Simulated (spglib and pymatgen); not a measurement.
## Ce2Ge5Ir3 structure problem

Space group Ibam (No. 72); a = 10.269 Å, b = 11.912 Å, c = 6.095 Å, α = β = γ = 90.00°

```tsv
atom	site	symmetry	x	y	z
Ce	8j	..m	0.2729	0.1350	0.0000
Ge	4b	222	0.0000	0.5000	0.2500
Ge	8g	.2.	0.0000	0.2224	0.2500
Ge	8j	..m	0.3391	0.4013	0.0000
Ir	4a	222	0.0000	0.0000	0.2500
Ir	8j	..m	0.1096	0.3582	0.0000
```

List the spots of the zero-order Laue zone for the beam along [1 -1 0].

one of each Friedel pair, out to 0.66 1/Å (kinematic intensities, thin crystal, no double diffraction; above 0.5 % of the strongest):

```json
[
 {"hkl": "220", "g (1/Å)": "0.257", "d (Å)": "3.889", "I (%)": "1.8"},
 {"hkl": "002", "g (1/Å)": "0.328", "d (Å)": "3.048", "I (%)": "34"},
 {"hkl": "112", "g (1/Å)": "0.352", "d (Å)": "2.838", "I (%)": "8.5"},
 {"hkl": "1 1 -2", "g (1/Å)": "0.352", "d (Å)": "2.838", "I (%)": "8.5"},
 {"hkl": "330", "g (1/Å)": "0.386", "d (Å)": "2.593", "I (%)": "7.7"},
 {"hkl": "222", "g (1/Å)": "0.417", "d (Å)": "2.399", "I (%)": "1.1"},
 {"hkl": "2 2 -2", "g (1/Å)": "0.417", "d (Å)": "2.399", "I (%)": "1.1"},
 {"hkl": "332", "g (1/Å)": "0.506", "d (Å)": "1.975", "I (%)": "4.0"},
 {"hkl": "3 3 -2", "g (1/Å)": "0.506", "d (Å)": "1.975", "I (%)": "4.0"},
 {"hkl": "440", "g (1/Å)": "0.514", "d (Å)": "1.944", "I (%)": "25"},
 {"hkl": "442", "g (1/Å)": "0.610", "d (Å)": "1.639", "I (%)": "5.5"},
 {"hkl": "4 4 -2", "g (1/Å)": "0.610", "d (Å)": "1.639", "I (%)": "5.5"},
 {"hkl": "550", "g (1/Å)": "0.643", "d (Å)": "1.556", "I (%)": "1.9"},
 {"hkl": "004", "g (1/Å)": "0.656", "d (Å)": "1.524", "I (%)": "100"}
]
```

Structure: Materials Project mp-1188091, relaxed with DFT. By spglib and pymatgen, symprec 0.01 Å.
